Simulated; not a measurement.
SnO2 (rutile type), cell Sn24O48, started from the crystal, held near 4 GPa [in the run: it stayed crystalline; mean temperature 290 K (target 300 K); density 6.76 g/cm³, volume +3 % from the start crystal's; Γ point only, which a denser mesh shifts by 0.4 GPa in pressure and 0.01 eV/Å in forces]. 

Q: Sketch as numbers the mass-weighted velocity spectrum (vibrational or phonon density of states, unit area over THz) that PBE run with an electronic-structure code gives.

A: 
```
f (THz)  total      O     Sn
-------  -----  -----  -----
0.4      0.000  0.000  0.000
1.4      0.000  0.000  0.000
2.5      0.020  0.005  0.014
3.5      0.065  0.007  0.057
4.5      0.069  0.018  0.051
5.6      0.079  0.036  0.043
6.6      0.094  0.067  0.027
7.6       0.11  0.044  0.062
8.7      0.046  0.017  0.029
9.7      0.030  0.023  0.007
10.8     0.012  0.011  0.002
11.8     0.003  0.003  0.000
12.8     0.027  0.025  0.003
13.9     0.058  0.056  0.002
14.9     0.065  0.062  0.004
15.9     0.078  0.075  0.003
17.0     0.048  0.046  0.002
18.0     0.047  0.044  0.002
19.0     0.014  0.013  0.001
20.1     0.028  0.027  0.001
21.1     0.054  0.053  0.001
22.2     0.015  0.014  0.001
23.2     0.002  0.002  0.000
24.2     0.001  0.001  0.000
25.3     0.001  0.001  0.000
```
Each row is the mean over a bin 1.0 THz wide; the run resolves 0.5 THz. So small a cell holds few wavevectors, so the spectrum is spikier than the bulk's.
